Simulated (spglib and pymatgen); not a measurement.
Space group P-1 (No. 2); a = 4.658 Å, b = 4.843 Å, c = 8.930 Å, α = 86.18°, β = 76.64°, γ = 81.79°

```json
[
 {"atom": "H", "site": "1h", "symmetry": "-1", "x": "0.5000", "y": "0.5000", "z": "0.5000"},
 {"atom": "P", "site": "1c", "symmetry": "-1", "x": "0.0000", "y": "0.5000", "z": "0.0000"},
 {"atom": "Pb", "site": "2i", "symmetry": "1", "x": "0.3249", "y": "0.0319", "z": "0.3143"},
 {"atom": "F", "site": "2i", "symmetry": "1", "x": "0.6799", "y": "0.7007", "z": "0.0344"},
 {"atom": "F", "site": "2i", "symmetry": "1", "x": "0.8438", "y": "0.2407", "z": "0.0962"},
 {"atom": "F", "site": "2i", "symmetry": "1", "x": "0.0666", "y": "0.5966", "z": "0.1598"},
 {"atom": "F", "site": "2i", "symmetry": "1", "x": "0.3880", "y": "0.5272", "z": "0.3966"},
 {"atom": "F", "site": "2i", "symmetry": "1", "x": "0.2111", "y": "0.0213", "z": "0.5854"}
]
```

Q: Which lines does a powder of this crystal give with Ag Kα radiation (λ = 0.560885 Å)?

A: Simulated powder pattern, Ag Kα, λ = 0.560885 Å (kinematic, ideal powder, no thermal factors, no anomalous dispersion; the 30 strongest lines at most, above 1 %, up to 2θ = 30°):

| 2θ (°) | d (Å) | I/Imax (%) | hkl |
|---|---|---|---|
| 3.70 | 8.683 | 28 | (001) |
| 6.71 | 4.791 | 86 | (010) |
| 7.28 | 4.415 | 20 | (101) |
| 7.41 | 4.341 | 22 | (002) |
| 7.55 | 4.258 | 53 | (011) |
| 8.77 | 3.669 | 100 | (-1 0 1) |
| 9.08 | 3.545 | 75 | (102) |
| 9.15 | 3.515 | 50 | (110)+(111) |
| 9.83 | 3.275 | 23 | (012) |
| 10.18 | 3.162 | 39 | (0 -1 2) |
| 10.54 | 3.052 | 22 | (1 1 -1) |
| 10.56 | 3.049 | 32 | (112) |
| 10.61 | 3.032 | 36 | (1 -1 1) |
| 11.12 | 2.894 | 45 | (003) |
| 11.53 | 2.791 | 19 | (-1 1 1) |
| 11.99 | 2.685 | 26 | (1 -1 2) |
| 12.80 | 2.517 | 27 | (013) |
| 13.20 | 2.440 | 19 | (0 -1 3) |
| 13.45 | 2.395 | 30 | (020) |
| 13.82 | 2.330 | 28 | (021) |
| 13.98 | 2.304 | 30 | (201) |
| 14.53 | 2.217 | 21 | (-1 0 3) |
| 14.62 | 2.204 | 34 | (211) |
| 15.38 | 2.096 | 27 | (1 2 -1) |
| 15.79 | 2.042 | 18 | (1 1 -3) |
| 15.81 | 2.040 | 26 | (114) |
| 16.64 | 1.938 | 19 | (2 -1 0) |
| 16.75 | 1.926 | 16 | (-1 2 1) |
| 17.59 | 1.834 | 16 | (-2 0 2) |
| 23.19 | 1.396 | 17 | (-2 2 2)+(3 -1 2) |

Structure: Materials Project mp-865973, relaxed with DFT. (spglib and pymatgen; tolerance 0.01 Å.)
